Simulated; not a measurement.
**Unnamed-code run on the (100) slab of MgH2 (cut from a parent of space group no. 136; 12 atoms in the cell): self-consistent single point**

Level of theory: PBE, PAW files (plane waves; the unnamed code).

The input file:

Input for the unnamed code:
```yaml
crystal:
  lattice:
    - [4.53356000, 0.00000000, 0.00000000]
    - [0.00000000, 3.02906000, 0.00000000]
    - [0.00000000, 0.00000000, 22.57749200]
  atoms:
    - { symbol: Mg, position_ang: [0.00000000, 0.00000000, 10.15537848] }
    - { symbol: Mg, position_ang: [2.26678000, 1.51453000, 7.88859828] }
    - { symbol: H, position_ang: [1.37820224, 0.00000000, 6.99999335] }
    - { symbol: H, position_ang: [0.88857776, 1.51453000, 9.26679613] }
    - { symbol: H, position_ang: [3.64498224, 1.51453000, 11.04398341] }
    - { symbol: H, position_ang: [3.15535776, 0.00000000, 8.77720321] }
    - { symbol: Mg, position_ang: [0.00000000, 0.00000000, 14.68889372] }
    - { symbol: Mg, position_ang: [2.26678000, 1.51453000, 12.42220383] }
    - { symbol: H, position_ang: [1.37820224, 0.00000000, 11.53359890] }
    - { symbol: H, position_ang: [0.88857776, 1.51453000, 13.80037910] }
    - { symbol: H, position_ang: [3.64498224, 1.51453000, 15.57749865] }
    - { symbol: H, position_ang: [3.15535776, 0.00000000, 13.31069587] }
basis:
  ecutwfc: 420.0
kpoints:
  mp_grid: { grid: [5, 7, 1] }
hamiltonian:
  xc: pbe
  pseudopotentials: { paw: { folder: ./paw }, kind: paw }
scf:
  occupations: { method: fermi_dirac, width: 0.01 }
output:
  forces: true
  eigenvalues: true
  stress: true
```

Output (repeated stretches shortened):

```
WARN the atoms were moved onto the symmetric positions of the space group found under crystal.symmetry.tolerance 1.0e-5 (fractional …
WARN dft: RAYON_NUM_THREADS=1 ignored (pool sized by the plan → 1); use --threads N
Pseudopotentials: kind: paw
Pseudopotential: Mg, paw, valence charge 10
Pseudopotential: H, paw, valence charge 1
Crystal: 12 atoms, lattice volume = 310.044 Å³
Basis set: ecut = 420 eV, 6019 PW (Γ), exchange–correlation on 64×48×320 points (8 copies of the dense FFT grid, shifted against one another)
Bands: 36, of which v1, the nominal top of the filled ones, is band 24 counted from 1 (23 counted from 0)
Symmetry: 4 space group operations
Space group: Pmn21 (ITA 31), of the structure as read, at distance tolerance 6.8e-5 Å
k-points: 12 of 35 (time reversal used)
Initial density: superposition of atomic densities (neutral atoms: chi_scale 0, normalization atom)
Initial wavefunctions: pseudopotential atomic-orbital guess
Eigensolver: davidson
Functional: x = pbe(κ = 0.804, μ = 0.2195149727645171), c = pbe(β = 0.06672455060314922)
SCF iter   1: F=—  HF=-7826.302417 eV  |F-HF|=—  |Δ(HF+E_count)|=         —  Δρ=5.33e-2  dr2=9.09e0  ethr=3.10e-3  ⟨swp⟩=8.0  Hψ=2299  notcnv=0  defer=6
all-band conjugate gradients solve this SCF's bands
preconditioner: auto → Resta (q_TF=auto, 1.999 Å⁻¹)
SCF iter   2: F=—  HF=-7823.631057 eV  |F-HF|=—  |Δ(HF+E_count)|=    2.67e0  Δρ=2.07e-2  dr2=1.57e0  ethr=3.10e-3  ⟨swp⟩=2.2  Hψ=715  notcnv=0  defer=65
SCF iter   3: F=—  HF=-7823.197889 eV  |F-HF|=—  |Δ(HF+E_count)|=   4.33e-1  Δρ=2.74e-3  dr2=1.50e-2  ethr=3.10e-3  ⟨swp⟩=2.7  Hψ=611  notcnv=0  defer=62
SCF iter   4: F=—  HF=-7823.212808 eV  |F-HF|=—  |Δ(HF+E_count)|=   1.49e-2  Δρ=5.27e-4  dr2=3.23e-3  ethr=3.13e-5  ⟨swp⟩=3.2  Hψ=673  notcnv=0  defer=68
SCF iter   5: F=—  HF=-7823.212447 eV  |F-HF|=—  |Δ(HF+E_count)|=   3.61e-4  Δρ=1.40e-4  dr2=8.74e-5  ethr=6.73e-6  ⟨swp⟩=3.1  Hψ=586  notcnv=0  defer=64
SCF iter   6: F=—  HF=-7823.212503 eV  |F-HF|=—  |Δ(HF+E_count)|=   5.64e-5  Δρ=3.10e-5  dr2=3.70e-6  ethr=1.82e-7  ⟨swp⟩=2.3  Hψ=632  notcnv=0  defer=64
SCF iter   7: F=—  HF=-7823.212510 eV  |F-HF|=—  |Δ(HF+E_count)|=   6.29e-6  Δρ=8.44e-6  dr2=2.19e-7  ethr=7.72e-9  ⟨swp⟩=2.0  Hψ=584  notcnv=0  defer=64
SCF iter   8: F=-7823.212510 eV  HF=-7823.212510 eV  |F-HF|=1.12e-9  |Δ(HF+E_count)|=   2.84e-7  Δρ=1.36e-6  dr2=5.64e-9  ethr=2.08e-10  ⟨swp⟩=14.6  Hψ=2575  notcnv=0
SCF 1 converged in 8 iterations: F = -7823.212510 eV  dr2 = 5.64e-9
SCF converged after 8 iterations
Free energy (F): -7823.212510 eV
Harris-Foulkes:  -7823.212510 eV  (|F-HF|=1.12e-9)
Internal energy: -7823.212510 eV  (E = F + TS)
E sigma→0 (E₀):  -7823.212510 eV
Fermi energy:    -0.885534 eV
--- Per-component energies (eV) ---
  E_band       = -1739.461100
  E_kinetic    = 387.856365
  E_local      = -28203.939199  (includes V_loc(G=0)·N_el)
  E_nonlocal   = 783.298888
  E_hartree    = 12851.979997
  E_xc         = -177.527115
  E_vxc        = -228.934368  (∫ρ·V_xc dr)
  E_paw        = -1209.538089  (= ΣΔE_a)
  E_vpaw       = -181.688137  (= ΣTr[D̂ρ^β])
  E_aug_tail   = -0.009322  (compensation charges beyond the density's cutoff)
  E_ewald      = 7744.665964
  E_smearing   = -0.000000  (= −TS)
  E_closure    = 0.000000  (closes the sum)
  Σ components = -7823.212510   (vs F -7823.212510, Δ=0.00e0)
--- Forces (eV/Å), atoms counted from 1 ---
  atom   1  Mg     0.06055138     0.00000000    -0.00487536
  atom   2  Mg    -0.82368288    -0.00000000    -0.00984595
  atom   3  H      0.49622222     0.00000000     0.05169496
  atom   4  H      0.00505645     0.00000000     0.05340435
  atom   5  H      0.01222120     0.00000000    -0.02892061
  atom   6  H      0.24960492     0.00000000    -0.04780626
  atom   7  Mg    -0.82368288    -0.00000000     0.00984595
  atom   8  Mg     0.06055138     0.00000000     0.00487536
  atom   9  H      0.01222120     0.00000000     0.02892061
  atom  10  H      0.24960492     0.00000000     0.04780626
  atom  11  H      0.49622222     0.00000000    -0.05169496
  atom  12  H      0.00505645     0.00000000    -0.05340435
  max |Σ_I F_I| component: 5.34e-5 eV/Å
--- Stress (GPa, compression-positive) ---
       -0.620694      -0.000000       0.000000
       -0.000000      -1.720053      -0.000000
        0.000000      -0.000000      -0.168801
  P = ⅓ Tr σ = -0.8365 GPa (-8.365 kbar)
  The stress holds the Pulay correction. Without it, at fixed plane waves, as pw.x and ABINIT print it: P = -0.8748 GPa
--- Band table (eV; the first three rows and the last of 12) ---
  k-point 0: bands = ["-76.9353", "-76.9353", "-76.6876", "-76.6871", "-43.7500", "-43.7500", "-43.6744", "-43.6744", "-43.6226", "-43.6226", "-43.4546", "-43.4544", "-43.4380", "-43.4378", "-43.4172", "-43.4160", "-9.1131", "-8.1506", "-6.6238", [...]
  k-point 1: bands = ["-76.9349", "-76.9349", "-76.6871", "-76.6868", "-43.7495", "-43.7495", "-43.6738", "-43.6738", "-43.6285", "-43.6285", "-43.4538", "-43.4537", "-43.4375", "-43.4374", "-43.4231", "-43.4220", "-8.8135", "-7.8626", "-6.3611", [...]
  k-point 2: bands = ["-76.9340", "-76.9340", "-76.6862", "-76.6859", "-43.7484", "-43.7484", "-43.6722", "-43.6722", "-43.6417", "-43.6417", "-43.4521", "-43.4520", "-43.4376", "-43.4372", "-43.4352", "-43.4349", "-7.9399", "-7.0338", "-5.6426", [...]
  k-point 11: bands = ["-76.9333", "-76.9333", "-76.6854", "-76.6853", "-43.7475", "-43.7475", "-43.6710", "-43.6710", "-43.6523", "-43.6523", "-43.4510", "-43.4510", "-43.4468", "-43.4467", "-43.4354", "-43.4354", "-5.8038", "-5.2489", "-5.0864", [...]
```

The run converged in 8 iterations.

The starting cell has typed, rounded lattice constants, without a prior relaxation at this level. The slab is cut from that crystal, and its faces are unrelaxed. Its lattice was rescaled by up to half a per cent. Another mesh or the band path of this cell gives a smaller gap, so this value is not converged in the mesh.
